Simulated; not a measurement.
Breaking a bond: Mo(Cp)2(H)2, C10H12Mo, singlet. The C2–H23 bond (C2 also carries C, C, Mo; H23 carries nothing else) is varied alone, starting from the PBE0/def2-SVP, def2 effective core potentials past Kr optimised geometry.

UKS-PBE0 = unrestricted PBE0/def2-SVP, def2 effective core potentials past Kr run with an electronic-structure code; RKS-PBE0 = restricted PBE0/def2-SVP, def2 effective core potentials past Kr; UKS-CAM-B3LYP = unrestricted CAM-B3LYP/def2-SVP, def2 effective core potentials past Kr; RKS-CAM-B3LYP = restricted CAM-B3LYP/def2-SVP, def2 effective core potentials past Kr run with an electronic-structure code; UKS-PBE = unrestricted PBE/def2-SVP, def2 effective core potentials past Kr; RKS-PBE = restricted PBE/def2-SVP, def2 effective core potentials past Kr run with an electronic-structure code.

Scanned distances (Å): 0.89, 0.96, 1.01, 1.06, 1.09, 1.13, 1.16, 1.23, 1.30, 1.43, 1.60, 1.80, 2.02, 2.27, 2.68, 3.18.

Where does the unrestricted solution first break spin symmetry (<S²> of 0.01 or more)?

UKS-PBE0: between 1.80 and 2.02 Å; UKS-CAM-B3LYP: between 1.80 and 2.02 Å; UKS-PBE: between 2.02 and 2.27 Å.

| R / Å | <S²> UKS-PBE0 | E(RKS-PBE0) − E(UKS-PBE0) / kcal/mol | <S²> UKS-CAM-B3LYP | E(RKS-CAM-B3LYP) − E(UKS-CAM-B3LYP) / kcal/mol | <S²> UKS-PBE | E(RKS-PBE) − E(UKS-PBE) / kcal/mol |
|---|---|---|---|---|---|---|
| 0.89 | 0.00 | 0.0 | 0.00 | 0.0 | 0.00 | 0.0 |
| 0.96 | 0.00 | 0.0 | 0.00 | 0.0 | 0.00 | 0.0 |
| 1.01 | 0.00 | 0.0 | 0.00 | 0.0 | 0.00 | 0.0 |
| 1.06 | 0.00 | 0.0 | 0.00 | 0.0 | 0.00 | 0.0 |
| 1.09 | 0.00 | 0.0 | 0.00 | 0.0 | 0.00 | 0.0 |
| 1.13 | 0.00 | 0.0 | 0.00 | 0.0 | 0.00 | 0.0 |
| 1.16 | 0.00 | 0.0 | 0.00 | 0.0 | 0.00 | 0.0 |
| 1.23 | 0.00 | 0.0 | 0.00 | 0.0 | 0.00 | 0.0 |
| 1.30 | 0.00 | 0.0 | 0.00 | 0.0 | 0.00 | 0.0 |
| 1.43 | 0.00 | 0.0 | 0.00 | 0.0 | 0.00 | 0.0 |
| 1.60 | 0.00 | 0.0 | 0.00 | 0.0 | 0.00 | 0.0 |
| 1.80 | 0.00 | 0.0 | 0.00 | 0.0 | 0.00 | 0.0 |
| 2.02 | 0.13 | 0.2 | 0.20 | 0.7 | 0.00 | 0.0 |
| 2.27 | 0.61 | 5.7 | 0.60 | 7.5 | 0.35 | 0.9 |
| 2.68 | 0.90 | 18.9 | 0.89 | 22.8 | 0.82 | 7.7 |
| 3.18 | 0.99 | 31.4 | 0.98 | 37.8 | 0.97 | 16.1 |
